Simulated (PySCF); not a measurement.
Gas-phase reaction: 3 GeHF₃ ⇌ GeH₃ + 3 F + 2 GeF₃

Computed with PySCF (xtb for GFN2) and rigid-rotor harmonic-oscillator thermochemistry at 1 bar. † marks an energy on the PBE0/def2-TZVP geometry and frequencies; other levels use their own. MP2 and CCSD(T) freeze the core. Open shells (unrestricted): GeH₃ (multiplicity 2), F (multiplicity 2), GeF₃ (multiplicity 2); the rest are closed-shell singlets. GFN2 has no spin-polarisation term. Spin-orbit splitting is ignored; it lowers the true energy and changes the entropy of F. Ge: all electrons, no relativistic terms. GeHF₃, GeH₃, GeF₃: computed as isolated molecules; such fragments, hydroxides, amides, oligomers or adducts are transient or little studied in the gas. MP2 isn't extrapolated to the basis-set limit. CCSD(T) isn't extrapolated to the basis-set limit.

MP2/def2-TZVPP† gives ΔH°(298 K) = 1725 kJ.

What do CCSD(T)/def2-SVP†, LDA/def2-TZVP†, GFN2-xTB give?

CCSD(T)/def2-SVP†: 1558 kJ; LDA/def2-TZVP†: 1884 kJ; GFN2-xTB: 1462 kJ. For scale, ΔH°(298 K) is 1725 kJ at this level, 1625 kJ at ωB97M-V/def2-TZVP†, and runs from 1145 to 1884 kJ over the 20 levels computed.
